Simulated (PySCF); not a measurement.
Gas-phase reaction: AlCl3 + N + 3 H → AlCl3.NH3

Energies from PySCF, thermal terms from the rigid-rotor harmonic-oscillator model, ideal gas at 1 bar. † marks an energy on the PBE0/def2-TZVP geometry and frequencies; other levels use their own. MP2 freezes the core. 6-31G* has spherical d functions here. Open shells (unrestricted): N (multiplicity 4), H (multiplicity 2); the rest are closed-shell singlets. Adducts (AlCl3.NH3) have no counterpoise correction, and HF, PBE, BLYP, B3LYP and PBE0 lack dispersion. MP2 isn't extrapolated to the basis-set limit.

M06-2X/def2-TZVP† gives ΔH°(298 K) = -1318 kJ.

Question: What do PBE/def2-SVP, HF/6-31G*, MP2/def2-SVP† give?

Answer: PBE/def2-SVP: -1333 kJ; HF/6-31G*: -880 kJ; MP2/def2-SVP†: -1228 kJ. For scale, ΔH°(298 K) is -1318 kJ at this level, -1325 kJ at ωB97M-V/def2-TZVP†, and runs from -1708 to -880 kJ over the 19 levels computed.
